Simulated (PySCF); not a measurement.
Gas-phase reaction: Ge2H6 ⇌ 2 GeH2 + 2 H

Energies from PySCF, thermal terms from the rigid-rotor harmonic-oscillator model, ideal gas at 1 bar. † marks an energy on the PBE0/def2-TZVP geometry and frequencies; other levels use their own. MP2 and CCSD(T) freeze the core. 6-31G* has spherical d functions here. Open shells (unrestricted): H (multiplicity 2); the rest are closed-shell singlets. B3LYP is the form with VWN-RPA correlation. Ge: all electrons, no relativistic terms. GeH2: computed as isolated molecules; such fragments, hydroxides, amides, oligomers or adducts are transient or little studied in the gas. MP2 isn't extrapolated to the basis-set limit. CCSD(T) isn't extrapolated to the basis-set limit.

| level | ΔH°(298 K), kJ |
|---|---|
| B3LYP/6-31G* | ___ |
| CCSD(T)/def2-SVP† | 768 |
| CCSD(T)/def2-TZVPP† | 805 |
| M06-2X/def2-TZVP† | 771 |
| MP2/def2-TZVPP† | ___ |
| PBE/def2-TZVP† | ___ |
| PBE0/def2-SVP† | 793 |
| PBE0/def2-TZVP | ___ |
| LDA/def2-TZVP† | 887 |

Problem. Complete the blanks.

Solution. 
- B3LYP/6-31G*, ΔH°(298 K), kJ: 752
- MP2/def2-TZVPP†, ΔH°(298 K), kJ: 809
- PBE/def2-TZVP†, ΔH°(298 K), kJ: 770
- PBE0/def2-TZVP, ΔH°(298 K), kJ: 790
